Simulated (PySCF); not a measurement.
Gas-phase reaction: 2 GeS + 4 SO ⇌ 2 GeO₂ + S₆

Method: PySCF energies plus ideal-gas RRHO corrections (1 bar). † marks an energy on the PBE0/def2-TZVP geometry and frequencies; other levels use their own. MP2 freezes the core. 6-31G* has spherical d functions here. Open shells (unrestricted): SO (multiplicity 3); the rest are closed-shell singlets. B3LYP is the form with VWN-RPA correlation. Ge: all electrons, no relativistic terms. GeO₂: computed as isolated molecules; such fragments, hydroxides, amides, oligomers or adducts are transient or little studied in the gas. MP2 isn't extrapolated to the basis-set limit.

HF/def2-TZVP† gives ΔH°(298 K) = 190 kJ.

What do ωB97X-V/def2-TZVP†, MP2/def2-SVP†, B3LYP/6-31G* give?

ωB97X-V/def2-TZVP†: -281 kJ; MP2/def2-SVP†: -253 kJ; B3LYP/6-31G*: -114 kJ. For scale, ΔH°(298 K) is 190 kJ at this level, -281 kJ at ωB97M-V/def2-TZVP†, and runs from -787 to 248 kJ over the 19 levels computed.
